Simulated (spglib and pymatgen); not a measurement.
```
CELL_PARAMETERS angstrom
     -5.28325     5.28325     2.51965
      5.28325    -5.28325     2.51965
      5.28325     5.28325    -2.51965
ATOMIC_POSITIONS crystal
  Ti 0.08238 0.80349 0.88587
  Ti 0.91762 0.19651 0.11413
  Ti 0.80349 0.91762 0.72111
  Ti 0.19651 0.08238 0.27889
  Ti 0.41762 0.30349 0.72111
  Ti 0.58238 0.69651 0.27889
  Ti 0.69651 0.41762 0.11413
  Ti 0.30349 0.58238 0.88587
  Mn 0.25000 0.25000 0.00000
  Mn 0.75000 0.75000 0.00000
  Bi 0.14062 0.35938 0.50000
  Bi 0.85938 0.64062 0.50000
  Bi 0.35938 0.85938 0.21876
  Bi 0.64062 0.14062 0.78124
```

### Question
Compute the reciprocal basis b1, b2, b3 (a_i·b_j = 2π δ_ij).

### Answer
rows in 1/Å:
```
0.0000  0.5946  1.2468
0.5946  0.0000  1.2468
0.5946  0.5946  0.0000
```

Zone volume 0.8817 Å⁻³.

### Question
How many irreducible k-points remain of a Γ-centred 7×7×7 mesh, with time reversal?

### Answer
40 of 343.

Structure: Materials Project mp-569743, relaxed with DFT. By spglib and pymatgen, symprec 0.01 Å.
